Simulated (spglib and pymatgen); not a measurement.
```cif
data_B2Co8Pr2
_chemical_formula_sum 'Pr2 Co8 B2'
_space_group_name_H-M_alt 'P6/mmm'
_space_group_IT_number 191
_space_group_name_Hall '-P 6 2'
_cell_length_a 5.12162
_cell_length_b 5.12162
_cell_length_c 6.83648
_cell_angle_alpha 90.000
_cell_angle_beta 90.000
_cell_angle_gamma 120.000
loop_
_atom_site_label
_atom_site_type_symbol
_atom_site_symmetry_multiplicity
_atom_site_Wyckoff_symbol
_atom_site_fract_x
_atom_site_fract_y
_atom_site_fract_z
_atom_site_occupancy
Pr1 Pr 1 b 0.00000 0.00000 0.50000 1
Pr2 Pr 1 a 0.00000 0.00000 0.00000 1
Co1 Co 6 i 0.50000 0.50000 0.28980 1
Co2 Co 2 c 0.33333 0.66667 0.00000 1
B1 B 2 d 0.33333 0.66667 0.50000 1
```

Q: Decompose the zone-centre vibrations into irreducible representations and say which are IR or Raman active.

A: Point group 6/mmm, 12 atoms in the primitive cell, 36 modes. Γ = A1g + 3B1g + B2g + 2E1g + 3E2g + 5A2u + B1u + B2u + 6E1u + E2u. Acoustic: A2u + E1u. IR active: 4A2u + 5E1u. Raman active: A1g + 2E1g + 3E2g. Silent: 3B1g + B2g + B1u + B2u + E2u. (Labels as in phonopy's character tables, standard setting.)

Structure: Materials Project mp-11610, relaxed with DFT. Analysis: spglib and pymatgen, 0.01 Å.
